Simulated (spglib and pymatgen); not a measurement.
Simulated powder pattern, Cu Kα, λ = 1.54184 Å (kinematic, ideal powder, no thermal factors, no anomalous dispersion; the 14 strongest lines at most, above 1 %, up to 2θ = 90°):

```csv
2θ (°),I/Imax (%)
28.01,100
32.15,89
32.32,89
32.90,82
36.11,42
36.39,42
36.75,40
46.23,48
46.66,46
46.79,46
54.82,89
55.04,86
55.80,85
57.91,44
```

**Question.** Which structure gives this pattern?
A) Co3H, P6₃/mmc (No. 194), a = b = 2.5167 Å, c = 12.1092 Å, α = β = 90.00°, γ = 120.00°
B) Co2S3, R-3c, hexagonal axes (No. 167), a = b = 5.6667 Å, c = 15.0290 Å, α = β = 90.00°, γ = 120.00°
C) CoS2, Pbca (No. 61), a = 5.4444 Å, b = 5.5685 Å, c = 5.5395 Å, α = β = γ = 90.00°
D) Zn3Co, I4/mmm (No. 139), a = b = 3.5872 Å, c = 7.9393 Å, α = β = γ = 90.00°

**Answer.** C, CoS2, Pbca (No. 61), a = 5.4444 Å, b = 5.5685 Å, c = 5.5395 Å, α = β = γ = 90.00°

Other candidates: Co3H, DFT-relaxed, Materials Project mp-1025425; Co2S3, DFT-relaxed, Materials Project mp-1183728; Zn3Co, DFT-relaxed, Materials Project mp-971948.

Structure: Materials Project mp-850049, relaxed with DFT. Analysis: spglib and pymatgen, 0.01 Å.
